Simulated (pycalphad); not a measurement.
Source of the numbers: pycalphad with the COST 507 light-alloy database (1999); pressure 1 atm. The database dates from 1999; later assessments differ in places, in temperatures and in the compounds included. Amounts are mole fractions of atoms.

Give the equilibrium state of Ce-82.79Al (wt.%) at 527 °C.


```
T = 800.00 K, P = 101325 Pa, N = 1 mol of atoms
G = -37375 J/mol, H = 6657 J/mol, S = 55.04 J/(mol K)  (SER reference)
chemical potentials (J/mol): Ce -217227, Al -30173
phase             fraction      x(Ce)      x(Al)
FCC_A1              0.8203      1e-14     1.0000
AL11_CEND3L         0.1797     0.2143     0.7857
```

Give the equilibrium state of Ce-82.79Al (wt.%) at 677 °C.


```
T = 950.00 K, P = 101325 Pa, N = 1 mol of atoms
G = -46650 J/mol, H = 21771 J/mol, S = 72.02 J/(mol K)  (SER reference)
chemical potentials (J/mol): Ce -223473, Al -39570
phase             fraction      x(Ce)      x(Al)
LIQUID              0.9839     0.0356     0.9644
AL11_CEND3L         0.0161     0.2143     0.7857
```

Database names, with the compositions (at.%) that they take in these runs: AL11_CEND3L: Al 79 Ce 21. FCC_A1 is fcc.
